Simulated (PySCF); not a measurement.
Gas-phase reaction: C₂H₂ (acetylene) + 2 CH₄ = C₄H₁₀ (isobutane)

Method: PySCF energies (xtb for GFN2) plus ideal-gas RRHO corrections (1 bar). The comparison is the NASA 1993 polynomial table, which mixes measured and estimated data. † marks an energy on the PBE0/def2-TZVP geometry and frequencies; other levels use their own. CCSD(T) freezes the core. All species are closed-shell singlets. CCSD(T) isn't extrapolated to the basis-set limit.

```tsv
level	ΔH°(298 K), kJ
table	-214.0
CCSD(T)/def2-SVP†	-233.5
GFN2-xTB	…
r2SCAN/def2-TZVP†	…
LDA/def2-TZVP†	-309.4
ωB97M-V/def2-TZVP†	-226.0
ωB97X-V/def2-TZVP†	…
```

Question: Complete the blanks.

Answer: 
- GFN2-xTB, ΔH°(298 K), kJ: -264.4
- r2SCAN/def2-TZVP†, ΔH°(298 K), kJ: -232.1
- ωB97X-V/def2-TZVP†, ΔH°(298 K), kJ: -243.9
